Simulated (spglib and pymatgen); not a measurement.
Film: Ba2YReO6, Fm-3m (No. 225), a = b = c = 8.4784 Å, α = β = γ = 90.00°.

Substrate: TiO2, P4₂/mnm (No. 136), a = b = 4.5998 Å, c = 2.9592 Å, α = β = γ = 90.00°; face (110).

Question: Find a small coincidence cell for low-index faces of Ba2YReO6 on TiO2 (110), and its misfit.

Answer: This is not unique; one that fits is lattice matching after Zur and McGill, cells up to 250 Å², about 3 % in length and 1 % in angle, strain as put on the film; geometry alone, chemistry at the interface ignored.

```json
[
 {"film face": "(001)", "film meshes": "none", "substrate meshes": "–", "area (Å²)": "–", "side 1 (Å)": "–", "side 2 (Å)": "–", "angle (°)": "–", "strain 1 (%)": "–", "strain 2 (%)": "–"},
 {"film face": "(110)", "film meshes": "3", "substrate meshes": "8", "area (Å²)": "154.0", "side 1 (Å)": "5.92", "side 2 (Å)": "26.02", "angle (°)": "90.0", "strain 1 (%)": "-1.3", "strain 2 (%)": "+2.3"},
 {"film face": "(111)", "film meshes": "5", "substrate meshes": "8", "area (Å²)": "154.0", "side 1 (Å)": "5.92", "side 2 (Å)": "26.19", "angle (°)": "83.5", "strain 1 (%)": "-1.3", "strain 2 (%)": "+0.2"},
 {"film face": "(211)", "film meshes": "none", "substrate meshes": "–", "area (Å²)": "–", "side 1 (Å)": "–", "side 2 (Å)": "–", "angle (°)": "–", "strain 1 (%)": "–", "strain 2 (%)": "–"}
]
```

TiO2: The structure is the DFT-relaxed one (GGA, GGA+U or r2SCAN) of Materials Project entry mp-2657.

Coordinates from mp-6430 of the Materials Project (computed, not measured). Worked out with spglib and pymatgen to 0.01 Å.
